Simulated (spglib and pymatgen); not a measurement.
## NdZnIn: a form to analyse

Input:

```xyz
6
Lattice="4.6956 0.0000 0.0000 -2.3478 4.0666 0.0000 0.0000 0.0000 7.6849" Properties=species:S:1:pos:R:3 pbc="T T T"
Nd     0.0000     0.0000     0.0000
Nd     0.0000     0.0000     3.8425
Zn     2.3478     1.3555     1.9212
Zn     0.0000     2.7110     5.7637
In     2.3478     1.3555     5.7637
In     0.0000     2.7110     1.9212
```

Question: What is the symmetry of this crystal? Give space group, standard cell and sites.

Answer: Hexagonal, point group 6/mmm, Pearson symbol hP6; the primitive cell holds 6 atoms. Sites, in one of the equivalent choices of origin:

Space group P6₃/mmc (No. 194); a = 4.696 Å, b = 4.696 Å, c = 7.685 Å, α = 90.00°, β = 90.00°, γ = 120.00°

```
atom  site  symmetry       x       y       z
----  ----  --------  ------  ------  ------
Nd      2a      -3m.  0.0000  0.0000  0.0000
Zn      2d      -6m2  0.6667  0.3333  0.2500
In      2c      -6m2  0.3333  0.6667  0.2500
```

Structure: Materials Project mp-1018822, relaxed with DFT. By spglib and pymatgen, symprec 0.01 Å.
